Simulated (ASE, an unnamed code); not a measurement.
One thermal frame of Al (fcc), cell Al108, with the crystal as the starting point [in the CHGNet run: it stayed crystalline; mean temperature 473 K (target 470 K); density 2.49 g/cm³, volume +8 % from the start crystal's], 470 K, computed in the unnamed code (plane waves, PAW) at several levels on the same positions and k-sampling (one point, (1/4, 1/4, 1/4)); no spin polarisation or spin-orbit coupling.

The frame comes from MD with CHGNet (ASE). The base level is PBE (cutoff 420 eV), whose static pressure on this k-sampling is -1.3 GPa. On the run's last frame a denser k-mesh moved the forces by 0.046 eV/Å rms, the static pressure by 0.07 GPa and the free energy by -6 meV/atom, which is about how far such values are converged. CHGNet's forces on these frames are only 0.65 times the DFT ones, so the atoms are displaced more than DFT's own dynamics would at this temperature. That check is the base level's. Differences between levels on one k-sampling err less than the absolute values. Cutoffs of the other levels: 500 eV for r2SCAN, the files' default (420 eV for most) otherwise. Volume per atom 17.96 Å³.

```csv
level,static pressure less the base's (GPa),rms force change from the base (eV/Å),cost
PBE,0,0,(base)
r2SCAN,?,0.03,roughly 2.5 core-minutes
PBEsol,?,0.01,very roughly 50 core-seconds
LDA,?,0.06,about 50 core-seconds (a rough figure)
```

### Question
Fill in the missing entries.

### Answer

- r2SCAN, static pressure less the base's (GPa): -2.6
- PBEsol, static pressure less the base's (GPa): -1.4
- LDA, static pressure less the base's (GPa): -2.7

The unnamed code is an electronic-structure program.
